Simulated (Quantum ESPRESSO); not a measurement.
```cif
data_Co4F24K8Na4
_chemical_formula_sum 'F24 Na4 K8 Co4'
_space_group_name_H-M_alt 'Fm-3m'
_space_group_IT_number 225
_space_group_name_Hall '-F 4 2 3'
_cell_length_a 8.28292
_cell_length_b 8.28292
_cell_length_c 8.28292
_cell_angle_alpha 90.000
_cell_angle_beta 90.000
_cell_angle_gamma 90.000
loop_
_atom_site_label
_atom_site_type_symbol
_atom_site_symmetry_multiplicity
_atom_site_Wyckoff_symbol
_atom_site_fract_x
_atom_site_fract_y
_atom_site_fract_z
_atom_site_occupancy
F1 F 24 e 0.00000 0.00000 0.22619 1
Na1 Na 4 b 0.50000 0.50000 0.50000 1
K1 K 8 c 0.25000 0.25000 0.25000 1
Co1 Co 4 a 0.00000 0.00000 0.00000 1
```
(The calculation used a cell of 10 atoms; values per cell refer to that cell.)

The geometry is that of Materials Project entry mp-1111105, symmetrised and not relaxed again.

Question: What does norm-conserving LDA (Quantum ESPRESSO, 96 Ry, no spin-orbit coupling) give for the electronic structure near the Fermi level?

Answer: The LDA gap is direct, 0.88 eV at X. Another valence extremum on the path lies within 0.02 eV, too close to call. The 3d shell has no Hubbard U; the runs are without spin polarisation, and magnetic order was not tried.

The structure is a Materials Project entry; no match was found in the copy of COD used, and its stability was not checked.
